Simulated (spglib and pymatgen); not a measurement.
# Rh₃(PbSe)₂: one structure

Space group R-3m, hexagonal axes (No. 166); a = b = 5.769 Å, c = 14.673 Å, α = β = 90.00°, γ = 120.00°

```json
[
 {"atom": "Rh", "site": "9e", "symmetry": ".2/m", "x": "0.0000", "y": "0.5000", "z": "0.0000"},
 {"atom": "Pb", "site": "3a", "symmetry": "-3m", "x": "0.0000", "y": "0.0000", "z": "0.0000"},
 {"atom": "Pb", "site": "3b", "symmetry": "-3m", "x": "0.0000", "y": "0.0000", "z": "0.5000"},
 {"atom": "Se", "site": "6c", "symmetry": "3m", "x": "0.0000", "y": "0.0000", "z": "0.2131"}
]
```

Q: List the strongest reflections for Co Kα radiation (λ = 1.79026 Å).

A: Simulated powder pattern, Co Kα, λ = 1.79026 Å (kinematic, ideal powder, no thermal factors, no anomalous dispersion; the 30 strongest lines at most, above 1 %, up to 2θ = 90°):

```tsv
2θ (°)	d (Å)	I/Imax (%)	hkl
21.09	4.891	24	(0003)
21.82	4.729	6.9	(1 0 -1 1)
25.04	4.129	22	(0 1 -1 2)
35.24	2.957	66	(1 0 -1 4)
36.16	2.884	83	(1 1 -2 0)
42.24	2.485	22	(1 1 -2 3)
42.63	2.463	32	(0 2 -2 1)
42.94	2.445	40	(0006)
44.49	2.365	77	(2 0 -2 2)
51.39	2.065	100	(0 2 -2 4)
55.18	1.933	8.2	(1 0 -1 7)
56.14	1.902	24	(2 0 -2 5)
57.36	1.865	17	(1 1 -2 6)
58.61	1.829	5.8	(1 2 -3 2)
62.65	1.722	6.0	(0 1 -1 8)
64.44	1.679	25	(2 1 -3 4)
65.03	1.665	16	(3 0 -3 0)
66.60	1.630	4.6	(0009)
67.76	1.606	1.5	(0 2 -2 7)
69.20	1.576	5.2	(3 0 -3 3)+(0 3 -3 3)
74.53	1.478	24	(2 0 -2 8)
76.73	1.442	37	(2 2 -4 0)
78.96	1.408	8.0	(1 0 -1 10)
79.29	1.403	5.9	(2 1 -3 7)
80.65	1.383	3.6	(2 2 -4 3)
81.13	1.376	7.0	(3 0 -3 6)+(0 3 -3 6)
82.21	1.362	2.6	(3 1 -4 2)
85.75	1.316	5.6	(1 2 -3 8)
87.35	1.296	12	(1 3 -4 4)
87.99	1.289	1.3	(0 1 -1 11)
```

Structure: Materials Project mp-1077854, relaxed with DFT. Worked out with spglib and pymatgen to 0.01 Å.
